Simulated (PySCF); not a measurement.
Gas-phase reaction: GeH2 + GeH4 → 2 GeH3

Energies from PySCF, thermal terms from the rigid-rotor harmonic-oscillator model, ideal gas at 1 bar. † marks an energy on the PBE0/def2-TZVP geometry and frequencies; other levels use their own. Open shells (unrestricted): GeH3 (multiplicity 2); the rest are closed-shell singlets. B3LYP is the form with VWN-RPA correlation. Ge: all electrons, no relativistic terms. GeH2, GeH3: computed as isolated molecules; such fragments, hydroxides, amides, oligomers or adducts are transient or little studied in the gas. The harmonic model lacks anharmonicity and excited electronic states, which grow with temperature; levels with a mode under 35 cm⁻¹ are left out.

ΔH° and ΔS° at 298 K: B3LYP/def2-TZVP† 109 kJ, 22 J/K; BLYP/def2-TZVP† 114 kJ, 22 J/K; PBE/def2-SVP 98 kJ, 22 J/K; PBE0/def2-SVP† 90 kJ, 22 J/K; PBE0/def2-TZVP 90 kJ, 22 J/K.

**Question.** With the heat capacities included, give log10 K (1 bar) at 800, 1000, 1400, 1600, 2000 K from B3LYP/def2-TZVP†, BLYP/def2-TZVP†, PBE/def2-SVP, PBE0/def2-SVP†, PBE0/def2-TZVP.

**Answer.** 
| T (K) | B3LYP/def2-TZVP† | BLYP/def2-TZVP† | PBE/def2-SVP | PBE0/def2-SVP† | PBE0/def2-TZVP |
|---|---|---|---|---|---|
| 800 | -5.9 | -6.3 | -5.2 | -4.7 | -4.7 |
| 1000 | -4.5 | -4.8 | -3.9 | -3.5 | -3.5 |
| 1400 | -2.8 | -3.0 | -2.4 | -2.1 | -2.1 |
| 1600 | -2.3 | -2.5 | -2.0 | -1.7 | -1.7 |
| 2000 | -1.6 | -1.8 | -1.3 | -1.1 | -1.1 |
